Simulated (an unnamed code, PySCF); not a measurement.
Isomers of C3H9N: 1 is CC(C)N, 2 is CN(C)C; one conformer of each (the lowest of an xTB search), B3LYP-D3(BJ)/def2-TZVP minima.
Isomer 1 (charge 0, multiplicity 1, Z-matrix in Å and degrees):
```
C
H 1 1.0952
N 1 1.4676 2 106.26
H 3 1.0142 1 110.55 2 -64.40
H 3 1.0157 4 106.68 1 119.52
C 1 1.5241 2 108.09 3 116.67
H 6 1.0899 1 110.61 2 -59.57
H 6 1.0912 7 108.84 1 -122.34
H 6 1.0945 7 108.08 8 -116.66
C 1 1.5313 2 108.14 3 -122.65
H 10 1.0924 1 110.93 2 61.05
H 10 1.0930 11 107.91 1 122.47
H 10 1.0939 11 107.95 12 116.42
```
Isomer 2 (charge 0, multiplicity 1):
```tsv
atom	x (Å)	y (Å)	z (Å)
C	-0.6535	-1.2222	0.0171
N	0.1579	-0.0945	0.4334
C	-0.6236	1.1245	0.5175
C	1.3190	0.0727	-0.4196
H	-1.4839	-1.3578	0.7117
H	-1.0740	-1.0956	-0.9975
H	-0.0527	-2.1330	0.0219
H	-1.0418	1.4329	-0.4583
H	-0.0006	1.9391	0.8901
H	-1.4540	0.9853	1.2115
H	1.9395	0.8885	-0.0454
H	1.0509	0.3002	-1.4676
H	1.9168	-0.8401	-0.4149
```

No zero-point or thermal terms.

Rows in 6-31G* carry no dispersion term and start afresh at each structure (6-31G* with six Cartesian d functions).

Run with the unnamed code; PySCF for 6-31G* rows, the dispersion terms.

One of these levels gives 0.606 eV for the electronic energy of isomer 2 less that of isomer 1. Name it.
A. M06-2X/6-31G*
B. HF/6-31G*
C. BLYP-D3(BJ)/def2-TZVPP
D. r2SCAN-D3(BJ)/def2-TZVPP

D, r2SCAN-D3(BJ)/def2-TZVPP. The others give 0.430 (HF/6-31G*), 0.542 (BLYP-D3(BJ)/def2-TZVPP), 0.358 (M06-2X/6-31G*)
